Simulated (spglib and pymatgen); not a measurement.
```
CELL_PARAMETERS angstrom
     -3.86147     3.86147     5.73487
      3.86147    -3.86147     5.73487
      3.86147     3.86147    -5.73487
ATOMIC_POSITIONS crystal
  Ca 0.83382 0.83382 0.00000
  Ca 0.16618 0.16618 0.00000
  Ca 0.25000 0.75000 0.50000
  Ca 0.75000 0.25000 0.50000
  Ge 0.33096 0.00000 0.33096
  Ge 0.66904 0.00000 0.66904
  Ge 0.00000 0.66904 0.66904
  Ge 0.00000 0.33096 0.33096
  Ge 0.20044 0.20044 0.63456
  Ge 0.79956 0.79956 0.36544
  Ge 0.20044 0.56588 0.00000
  Ge 0.79956 0.43412 0.00000
  Ge 0.56588 0.56588 0.36544
  Ge 0.43412 0.43412 0.63456
  Ge 0.56588 0.20044 0.00000
  Ge 0.43412 0.79956 0.00000
```

Q: Give it as an XYZ file.

A: 
```xyz
16
Lattice="-3.8615 3.8615 5.7349 3.8615 -3.8615 5.7349 3.8615 3.8615 -5.7349" Properties=species:S:1:pos:R:3 pbc="T T T"
Ca     0.0000     0.0000     9.5637
Ca     0.0000     0.0000     1.9060
Ca     3.8615     0.0000     2.8674
Ca     0.0000     3.8615     2.8674
Ge     0.0000     2.5560     0.0000
Ge     0.0000     5.1670     0.0000
Ge     5.1670     0.0000     0.0000
Ge     2.5560     0.0000     0.0000
Ge     2.4503     2.4503    -1.3401
Ge     1.4111     1.4111     7.0750
Ge     1.4111    -1.4111     4.3947
Ge    -1.4111     1.4111     7.0750
Ge     1.4111     1.4111     4.3947
Ge     2.4503     2.4503     1.3401
Ge    -1.4111     1.4111     4.3947
Ge     1.4111    -1.4111     7.0750
```

The structure is the DFT-relaxed one (GGA, GGA+U or r2SCAN) of Materials Project entry mp-1205360. Analysis: spglib and pymatgen, 0.01 Å.
